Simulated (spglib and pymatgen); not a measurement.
## TmOs2 in P6₃/mmc

Space group P6₃/mmc (No. 194); a = 5.2484 Å, b = 5.2484 Å, c = 8.8115 Å, α = 90.00°, β = 90.00°, γ = 120.00°

| atom | site | symmetry | x | y | z |
|---|---|---|---|---|---|
| Tm | 4f | 3m. | 0.3333 | 0.6667 | 0.0658 |
| Os | 2a | -3m. | 0.0000 | 0.0000 | 0.0000 |
| Os | 6h | mm2 | 0.3439 | 0.1719 | 0.2500 |

Question: Describe the stacking of atomic layers parallel to (100) and the surface mesh of an ideal cut.

Answer: Surface mesh 5.248 Å × 8.812 Å, angle 90.0°, area 46.25 Å². The stacking repeats (up to a lateral shift) every 4.545 Å. Layers (atoms within 0.1 Å grouped), per mesh:

```json
[
 {"layer": "1", "height (Å)": "0.03", "atoms": "Os Tm2", "gap to next (Å)": "0.75"},
 {"layer": "2", "height (Å)": "0.78", "atoms": "Os2", "gap to next (Å)": "0.78"},
 {"layer": "3", "height (Å)": "1.56", "atoms": "Os2", "gap to next (Å)": "0.78"},
 {"layer": "4", "height (Å)": "2.34", "atoms": "Os2", "gap to next (Å)": "0.75"},
 {"layer": "5", "height (Å)": "3.09", "atoms": "Tm2 Os", "gap to next (Å)": "1.48"}
]
```

Structure: Materials Project mp-1102316, relaxed with DFT. Worked out with spglib and pymatgen to 0.01 Å.
